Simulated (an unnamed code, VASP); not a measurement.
## ZrSnO3 in two plane-wave programs

One calculation is typed for both programs; each brings its own data sets. How far apart do they land? The cell is generated by rule, not measured, and may not be a known phase. The cell is taken from a series of runs on this material, whose earlier steps may have relaxed, scaled, displaced or heated it; both programs get it as it stands.

Main program and level: unnamed code; plane waves, with VASP 6.6.1 beside it; PBEsol.

## 1. The starting structure

Symmetry: Pm-3m, No. 221, cubic system. Conventional cell: a = 4.129 Å, b = 4.129 Å, c = 4.129 Å, α = 90.00°, β = 90.00°, γ = 90.00°. Nearest to Sn lie 12 O at 2.92 Å. Nearest to Zr lie 6 O at 2.06 Å. Nearest to O lie 2 Zr at 2.06 Å. Farther neighbours and most contacts between anions are not listed.

## 2. The unnamed code: relaxation of cell and atoms, PBEsol, pair 1

The unnamed code runs on its PAW soft_1 files.

The relaxed volume is the usual yardstick between codes: in a stiff, nearly cubic crystal its relative difference is about their pressure difference at one cell divided by the bulk modulus.

input.yaml

```yaml
crystal:
  lattice:
    - [4.1285276815, 0.0, 0.0]
    - [0.0, 4.1285276815, 0.0]
    - [0.0, 0.0, 4.1285276815]
  atoms:
    - { symbol: Sn, position: [0.0, 0.0, 0.0] }
    - { symbol: Zr, position: [0.5, 0.5, 0.5] }
    - { symbol: O, position: [0.5, 0.5, 0.0] }
    - { symbol: O, position: [0.5, 0.0, 0.5] }
    - { symbol: O, position: [0.0, 0.5, 0.5] }
kpoints:
  mp_grid: { grid: [8, 8, 8] }
hamiltonian:
  xc: pbesol
  pseudopotentials: { kind: paw, paw: { folder: soft_1 }, xc_functional: pbe }
scf:
  occupations: { method: fixed }
output:
  forces: true
  stress: true
  eigenvalues: true
  write_density: true
  write_potential: true
  elf: true
  volumetric_format: npy
relax:
  adjacent_minimum: "off"
  f_tol: 0.001
  max_steps: 60
  cell: { stress_tol: 0.01 }
```

Command:

```sh
dft run input.yaml --threads 8 --pin off --max-ram 16384MiB --backend cpu --events-out ev --progress --plain --runs-dir out
```

Numbers of over 12 decimals in the logs are rounded to 6 here.

The log of the run:

```text
Engine: dft, x86_64-unknown-linux-gnu
Pseudopotentials: kind: paw
Pseudopotential: Sn, paw, valence charge 14, recommended cutoff 420 eV (normal), soft_1/Sn.paw
Pseudopotential: Zr, paw, valence charge 12, recommended cutoff 420 eV (normal), soft_1/Zr.paw
Pseudopotential: O, paw, valence charge 6, recommended cutoff 420 eV (normal), soft_1/O.paw
Functional definition: PBEsol
  exchange = pbesol_x
  correlation = pbesol_c
Crystal: 5 atoms, lattice volume = 70.370 Å³
Basis set: ecut = 420 eV, 1357 PW (Γ), exchange–correlation on 60×60×60 points (8 copies of the dense FFT grid, shifted against one another)
Bands: 27, of which v1, the nominal top of the filled ones, is band 22 counted from 1 (21 counted from 0)
Symmetry: 48 space group operations
Space group: Pm-3m (ITA 221), of the structure as read, at distance tolerance 4.1e-5 Å
k-points: 35 of 512
Non-local potential: Sn, projectors of the file, l = 0: 2, l = 1: 2, l = 2: 2, l = 3: 1
Non-local potential: Zr, projectors of the file, l = 0: 3, l = 1: 2, l = 2: 2, l = 3: 1
Non-local potential: O, projectors of the file, l = 0: 2, l = 1: 2, l = 2: 1
PAW form: soft (Blöchl's): semilocal exchange-correlation on the pseudo side does not see the compensation charge
PAW frozen core: Sn, regenerated for the run's functional, and the local potential with it (the file was generated under x = pbe(κ = 0.804, μ = 0.219515), c = pbe(β = 0.066725))
PAW frozen core: Zr, regenerated for the run's functional, and the local potential with it (the file was generated under x = pbe(κ = 0.804, μ = 0.219515), c = pbe(β = 0.066725))
PAW frozen core: O, regenerated for the run's functional, and the local potential with it (the file was generated under x = pbe(κ = 0.804, μ = 0.219515), c = pbe(β = 0.066725))
PAW one-centre angular grid: Sn, 590 points (default); XC on 64 Gauss nodes
PAW one-centre angular grid: Zr, 590 points (default); XC on 64 Gauss nodes
PAW one-centre angular grid: O, 110 points (default); XC on 64 Gauss nodes
Initial density: superposition of atomic densities (chi_scale 0.1, normalization cell, long waves kept (reshape's long-wave potential 0.00 eV rms))
Initial wavefunctions: pseudopotential atomic-orbital guess
Functional: x = pbesol(κ = 0.804, μ = 0.123457), c = pbesol(β = 0.046)
SCF iter   1: F=—  HF=-11765.845303 eV  |F-HF|=—  |Δ(HF+E_count)|=         —  Δρ=5.08e-2  dr2=2.26e0  ethr=3.10e-3  ⟨swp⟩=4.5  Hψ=3744  notcnv=0  defer=67
preconditioner: auto → Resta (q_TF=auto, 2.523 Å⁻¹)  ε∞=3.9  [insulator: Δε(μ)=2.170 eV  Ē_g=16.781 eV  n_scr=18 (ndim 8)  ℏωp=28.7 eV  f_vac=0.000  ε∞_Penn≈3.9]
SCF iter   2: F=—  HF=-11765.372974 eV  |F-HF|=—  |Δ(HF+E_count)|=   4.72e-1  Δρ=2.78e-2  dr2=6.47e-1  ethr=3.10e-3  ⟨swp⟩=2.0  Hψ=1329  notcnv=0  defer=73
SCF iter   3: F=—  HF=-11765.205903 eV  |F-HF|=—  |Δ(HF+E_count)|=   1.67e-1  Δρ=6.48e-3  dr2=1.81e-2  ethr=1.47e-3  ⟨swp⟩=2.6  Hψ=1514  notcnv=0  defer=93
SCF iter   4: F=—  HF=-11765.205369 eV  |F-HF|=—  |Δ(HF+E_count)|=   5.34e-4  Δρ=3.96e-3  dr2=1.01e-2  ethr=4.11e-5  ⟨swp⟩=2.0  Hψ=1721  notcnv=0  defer=99
SCF iter   5: F=—  HF=-11765.203468 eV  |F-HF|=—  |Δ(HF+E_count)|=   1.90e-3  Δρ=6.39e-4  dr2=1.80e-4  ethr=2.30e-5  ⟨swp⟩=2.0  Hψ=1423  notcnv=0  defer=97
SCF iter   6: F=—  HF=-11765.203649 eV  |F-HF|=—  |Δ(HF+E_count)|=   1.80e-4  Δρ=1.06e-4  dr2=7.83e-6  ethr=4.09e-7  ⟨swp⟩=2.1  Hψ=1422  notcnv=0  defer=87
SCF iter   7: F=—  HF=-11765.203678 eV  |F-HF|=—  |Δ(HF+E_count)|=   2.96e-5  Δρ=2.15e-5  dr2=2.68e-7  ethr=1.78e-8  ⟨swp⟩=2.1  Hψ=1609  notcnv=0  defer=42
SCF iter   8: F=-11765.203679 eV  HF=-11765.203679 eV  |F-HF|=1.49e-10  |Δ(HF+E_count)|=   1.43e-7  Δρ=2.73e-6  dr2=4.18e-9  ethr=2.27e-10  ⟨swp⟩=14.5  Hψ=7094  notcnv=0
SCF 1 converged in 8 iterations: F = -11765.203679 eV  dr2 = 4.18e-9
  greatest PAW one-centre occupation: 0.997 electrons in one spin orbital (limit 2), on the Zr atom at site 1 (counted from 0), in its partial waves of l = 0
relax step   1: F+E_penalty+E_count = -11765.20367855 eV  Δ(F+E_penalty+E_count) = +0.000e0 eV  max|allowed force component| = 1.430e-29 eV/Å  Δτ_max = 0.0000 Å  P = -0.009 GPa  Ω = 70.370 Å³  (8 SCF iters, dr2 threshold 1.00e-7 eV, accepted)
Initial density: handed on by an earlier stage of this run
Initial wavefunctions: pseudopotential atomic-orbital guess (no wavefunctions were taken with the density)
iter 1 solved again at ethr=8.38e-9 eV; its pass at ethr=3.10e-3 eV (dr2=3.69e-6 eV) is discarded
SCF iter   1: F=—  HF=-11765.203654 eV  |F-HF|=—  |Δ(HF+E_count)|=         —  Δρ=7.65e-6  dr2=1.10e-8  ethr=8.38e-9  ⟨swp⟩=3.9  Hψ=6733  notcnv=0  defer=98
preconditioner: auto → Resta (q_TF=auto, 2.523 Å⁻¹)  ε∞=4.0  [insulator: Δε(μ)=1.690 eV  Ē_g=16.608 eV  n_scr=18 (ndim 8)  ℏωp=28.7 eV  f_vac=0.000  ε∞_Penn≈4.0]
SCF iter   2: F=—  HF=-11765.203679 eV  |F-HF|=—  |Δ(HF+E_count)|=   2.41e-5  Δρ=2.89e-6  dr2=2.29e-9  ethr=2.51e-11  ⟨swp⟩=3.0  Hψ=2320  notcnv=0  defer=98
SCF iter   3: F=—  HF=-11765.203679 eV  |F-HF|=—  |Δ(HF+E_count)|=  6.71e-10  Δρ=1.82e-6  dr2=8.95e-10  ethr=5.20e-12  ⟨swp⟩=1.3  Hψ=928  notcnv=0  defer=98
SCF iter   4: F=—  HF=-11765.203679 eV  |F-HF|=—  |Δ(HF+E_count)|=  6.28e-10  Δρ=7.41e-7  dr2=3.00e-10  ethr=2.03e-12  ⟨swp⟩=2.1  Hψ=1294  notcnv=0  defer=98
SCF iter   5: F=—  HF=-11765.203679 eV  |F-HF|=—  |Δ(HF+E_count)|=  4.73e-11  Δρ=1.24e-7  dr2=7.44e-12  ethr=1.00e-12  ⟨swp⟩=2.0  Hψ=1306  notcnv=0  defer=98
SCF iter   6: F=-11765.203679 eV  HF=-11765.203679 eV  |F-HF|=0.00e0  |Δ(HF+E_count)|=  1.82e-12  Δρ=9.67e-8  dr2=1.72e-12  ethr=1.00e-12  ⟨swp⟩=10.7  Hψ=4941  notcnv=0
SCF 2 converged in 6 iterations: F = -11765.203679 eV  dr2 = 1.72e-12
relax step   2: F+E_penalty+E_count = -11765.20367855 eV  Δ(F+E_penalty+E_count) = -1.062e-9 eV  max|allowed force component| = 1.302e-29 eV/Å  Δτ_max = 0.0000 Å  P = -0.009 GPa  Ω = 70.370 Å³  stress off target by 8.83e-3 GPa  SCF on the basis re-selected at this cell (its energy is not comparable with the rows above)  (6 SCF iters)
basis re-selected at this cell: Δ(F+E_penalty+E_count) = -1.062e-9 eV, ΔP = -0.000 GPa vs the last step (what re-selecting the basis moved, of the pressure what is left beyond the Pulay correction that the steps carried, after the strain that the cell walked since its last selection, with what the two solves' SCF thresholds leave and, on support functions, any second-order correction that the steps lacked; it is no m [...]
SCF converged after 6 iterations
Free energy (F): -11765.203679 eV
Harris-Foulkes:  -11765.203679 eV  (|F-HF|=0.00e0)
Internal energy: -11765.203679 eV  (E = F + TS)
E sigma→0 (E₀):  -11765.203679 eV
Fermi energy:    9.527980 eV
--- Per-component energies (eV) ---
  E_band       = -187.448665
  E_kinetic    = 986.045054
  E_local      = -2478.311082  (includes V_loc(G=0)·N_el)
  E_nonlocal   = 378.224156
  E_hartree    = 1002.650652
  E_xc         = -491.616067
  E_vxc        = -536.098012  (∫ρ·V_xc dr)
  E_paw        = -7672.442187  (= ΣΔE_a)
  E_vpaw       = -542.612705  (= ΣTr[D̂ρ^β])
  E_aug_tail   = 0.002638  (compensation charges beyond the density's cutoff)
  E_ewald      = -3490.313266
  E_core_change = 0.556424  (= ΣΔE_core)
  E_smearing   = -0.000000  (= −TS)
  E_closure    = 0.000000  (closes the sum)
  Σ components = -11765.203679   (vs F -11765.203679, Δ=0.00e0)
--- Forces (eV/Å), atoms counted from 1 ---
  atom   1  Sn    -0.00000000     0.00000000    -0.00000000
  atom   2  Zr     0.00000000     0.00000000     0.00000000
  atom   3  O      0.00000000     0.00000000    -0.00000000
  atom   4  O      0.00000000    -0.00000000     0.00000000
  atom   5  O      0.00000000    -0.00000000    -0.00000000
  max |Σ_I F_I| component: 5.98e-29 eV/Å
--- Stress (GPa, compression-positive) ---
       -0.008825       0.000000      -0.000000
        0.000000      -0.008825       0.000000
        0.000000       0.000000      -0.008825
  P = ⅓ Tr σ = -0.0088 GPa (-0.088 kbar)
--- Band table (eV; the first three rows and the last of 35) ---
  k-point 0: bands = [... 18 lower, 8.0801, 8.7294, 8.7294, 8.7294, 12.8078, 12.8078, 12.8078, 15.1267, ... 1 higher]
  k-point 1: bands = [... 18 lower, 8.0247, 8.3280, 8.7009, 8.7009, 12.8233, 13.1244, 13.1244, 14.3905, ... 1 higher]
  k-point 2: bands = [... 18 lower, 7.8962, 8.2403, 8.6768, 8.6768, 12.8614, 13.1132, 13.7529, 13.7529, ... 1 higher]
  k-point 34: bands = [... 18 lower, 5.5720, 9.0884, 9.0884, 9.0884, 14.4481, 14.4481, 14.4481, 16.4793, ... 1 higher]
--- Relaxed structure (1 steps of the walk, 1 accepted, 1 SCFs on fresh bases) ---
  F+E_penalty+E_count = -11765.20367855 eV   max|allowed force component| = 1.302e-29 eV/Å   (the final SCF, on the basis selected at the relaxed cell)
  cell:  # Å, volume = 70.3697 Å³
    - [4.1285276815, 0.0, 0.0]
    - [0.0, 4.1285276815, 0.0]
    - [0.0, 0.0, 4.1285276815]
  atoms:
    - { symbol: Sn, position: [0.0, 0.0, 0.0] }
    - { symbol: Zr, position: [0.5, 0.5, 0.5] }
    - { symbol: O, position: [0.5, 0.5, 0.0] }
    - { symbol: O, position: [0.5, 0.0, 0.5] }
    - { symbol: O, position: [0.0, 0.5, 0.5] }
```

It took 1.1 s on 8 threads of Intel Xeon 6975P-C (Granite Rapids), shared host; peak memory 0.55 GiB.

(Part 1 of 2 ends here.)

[Lines on the potential files, build, host, timing and source positions are cut from VASP's logs without a mark.]

[Logs are printed without paths, hosts, clocks, repeated set-up lines and the standing remarks that a program may print on its own settings, such as how far it seeks lower states.]

[Hosts, paths, dates, database ids (printed as entryN), source tags and the programs' standing remarks are cut or masked in the printed files.]

[VASP runs that did not converge can be left out without a line of their own.]
